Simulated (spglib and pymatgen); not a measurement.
Cs2NaPrF6 in Fm-3m

```cif
data_Cs8F24Na4Pr4
_chemical_formula_sum 'Cs8 Na4 Pr4 F24'
_space_group_name_H-M_alt 'Fm-3m'
_space_group_IT_number 225
_space_group_name_Hall '-F 4 2 3'
_cell_length_a 9.38955
_cell_length_b 9.38955
_cell_length_c 9.38955
_cell_angle_alpha 90.000
_cell_angle_beta 90.000
_cell_angle_gamma 90.000
loop_
_atom_site_label
_atom_site_type_symbol
_atom_site_symmetry_multiplicity
_atom_site_Wyckoff_symbol
_atom_site_fract_x
_atom_site_fract_y
_atom_site_fract_z
_atom_site_occupancy
Cs1 Cs 8 c 0.25000 0.25000 0.25000 1
Na1 Na 4 b 0.50000 0.50000 0.50000 1
Pr1 Pr 4 a 0.00000 0.00000 0.00000 1
F1 F 24 e 0.00000 0.00000 0.24616 1
```

**Question.** Describe the stacking of atomic layers parallel to (110) and the surface mesh of an ideal cut.

**Answer.** Surface mesh 6.639 Å × 9.390 Å, angle 90.0°, area 62.34 Å². The stacking repeats (up to a lateral shift) every 3.320 Å. Layers (atoms within 0.1 Å grouped), per mesh:

```json
[
 {"layer": "1", "height (Å)": "0.00", "atoms": "Cs2 F2 Na Pr", "formal charge": "+4", "gap to next (Å)": "1.66"},
 {"layer": "2", "height (Å)": "1.66", "atoms": "F4", "formal charge": "-4", "gap to next (Å)": "1.66"}
]
```

With formal charges Cs +1, Na +1, Pr +3, F -1: every repeat unit of whole layers carries a dipole, Tasker type III (polar); the ideal cut needs charge compensation.

Coordinates from mp-1110980 of the Materials Project (computed, not measured). By spglib and pymatgen, symprec 0.01 Å.
